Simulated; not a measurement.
Input (wB97X-V/def2-TZVPD):

Input for the program:
```yaml
crystal:
  periodic: [false, false, false]
  atoms:
    - {symbol: Bi, position_ang: [0.18917838, 0.11713420, -0.42168180]}
    - {symbol: Cl, position_ang: [0.61899321, -1.96641445, 1.04748362]}
    - {symbol: Cl, position_ang: [-1.54262884, 1.39452393, 1.01131577]}
basis:
  gaussian:
    orbitals: def2-TZVPD
hamiltonian:
  xc: {name: wB97X-V}
total_charge: -1
output: {forces: true}
```

End of the output:

```
250 factors; integrals over basis functions are off by at most 3.7e-5 eV
mean field: 0.84 GiB planned
mean field evaluation 1: about -30885.3540 eV, gradient 1.7e1 eV
mean field evaluation 2: about -30885.6870 eV, gradient 1.4e1 eV
mean field evaluation 4: about -30886.0045 eV, gradient 5.5e-1 eV
mean field evaluation 8: about -30886.1108 eV, gradient 1.8e-1 eV
mean field evaluation 16: about -30886.1108 eV, gradient 3.7e-5 eV
mean field -30886.11084383 eV, -1135.0436381531 hartree, gradient 3.7e-5 eV, S^2 0.000000; 0 other end points of the search recorded, 0 dependent functions left out
the calculation of the forces begins
reference -30886.11084155 eV, -1135.0436380692 hartree; 29, 29 occupied and 119, 119 virtual orbitals, 1003 factors
Total energy: -30886.11084155 eV, -1135.0436380692 hartree
Atom 0 at     0.189178     0.117134    -0.421682 Å, force    -0.136593    -0.084575     0.304468 eV/Å
Atom 1 at     0.618993    -1.966414     1.047484 Å, force    -0.070463     0.258034    -0.154556 eV/Å
Atom 2 at    -1.542629     1.394524     1.011316 Å, force     0.207056    -0.173460    -0.149912 eV/Å
Dipole moment:     0.368367     0.228083    -0.821097 e Å
```
